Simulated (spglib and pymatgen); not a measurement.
Simulated powder pattern, Cu Kα, λ = 1.54184 Å (kinematic, ideal powder, no thermal factors, no anomalous dispersion; the 14 strongest lines at most, above 1 %, up to 2θ = 90°):

```tsv
2θ (°)	I/Imax (%)
25.21	70
26.79	64
27.34	95
27.72	100
28.87	40
29.19	45
30.06	47
30.11	56
30.69	63
31.06	41
31.59	56
31.66	90
32.61	56
32.62	40
```

**Question.** Pick the candidate that matches the pattern.
A) Rb2Al2Si3O10, Fdd2 (No. 43), a = 17.6066 Å, b = 18.8694 Å, c = 6.6062 Å, α = β = γ = 90.00°
B) CaSiH2O4, Fdd2 (No. 43), a = 11.2765 Å, b = 19.9339 Å, c = 6.0541 Å, α = β = γ = 90.00°
C) Ca2Zr(SiO3)4, P2₁/m (No. 11), a = 5.3277 Å, b = 13.7074 Å, c = 7.4258 Å, α = γ = 90.00°, β = 108.94°
D) Rb2Ca2(SiO3)3, Pc (No. 7), a = 6.6699 Å, b = 7.4851 Å, c = 12.2438 Å, α = γ = 90.00°, β = 119.13°

**Answer.** D, Rb2Ca2(SiO3)3, Pc (No. 7), a = 6.6699 Å, b = 7.4851 Å, c = 12.2438 Å, α = γ = 90.00°, β = 119.13°

Other candidates: Ca2Zr(SiO3)4, DFT-relaxed, Materials Project mp-560339; Rb2Al2Si3O10, DFT-relaxed, Materials Project mp-975622; CaSiH2O4, DFT-relaxed, Materials Project mp-1199682.

Structure: Materials Project mp-1020641, relaxed with DFT. Analysis: spglib and pymatgen, 0.01 Å.
